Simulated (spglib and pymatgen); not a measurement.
This cell was written in a non-standard basis with a shifted origin.

```cif
data_Ho4In2Pd4
_chemical_formula_sum 'Ho4 In2 Pd4'
_space_group_name_H-M_alt 'P 1'
_space_group_IT_number 1
_cell_length_a 7.73452
_cell_length_b 8.53201
_cell_length_c 11.51599
_cell_angle_alpha 137.807
_cell_angle_beta 47.807
_cell_angle_gamma 155.030
loop_
_space_group_symop_operation_xyz
  'x, y, z'
loop_
_atom_site_label
_atom_site_type_symbol
_atom_site_fract_x
_atom_site_fract_y
_atom_site_fract_z
_atom_site_occupancy
Ho1 Ho 0.05701 0.66742 0.22461 1
Ho2 Ho 0.55701 0.82214 0.37933 1
Ho3 Ho 0.40229 0.32214 0.87933 1
Ho4 Ho 0.90229 0.16742 0.72461 1
In1 In 0.72965 0.49478 0.55197 1
In2 In 0.22965 0.99478 0.05197 1
Pd1 Pd 0.35749 0.36694 0.42413 1
Pd2 Pd 0.10181 0.62262 0.67981 1
Pd3 Pd 0.60181 0.86694 0.92413 1
Pd4 Pd 0.85749 0.12262 0.17981 1
```

Problem. What is the symmetry of this crystal? Give space group, standard cell and sites.

Solution. Tetragonal, point group 4/mmm, Pearson symbol tP10; the primitive cell holds 10 atoms. Sites, in one of the equivalent choices of origin:

Space group P4/mbm (No. 127); a = 7.735 Å, b = 7.735 Å, c = 3.602 Å, α = 90.00°, β = 90.00°, γ = 90.00°

| atom | site | symmetry | x | y | z |
|---|---|---|---|---|---|
| Ho | 4h | m.2m | 0.3274 | 0.1726 | 0.5000 |
| In | 2a | 4/m.. | 0.0000 | 0.0000 | 0.0000 |
| Pd | 4g | m.2m | 0.1278 | 0.3722 | 0.0000 |

Coordinates from mp-7241 of the Materials Project (computed, not measured). (spglib and pymatgen; tolerance 0.01 Å.)
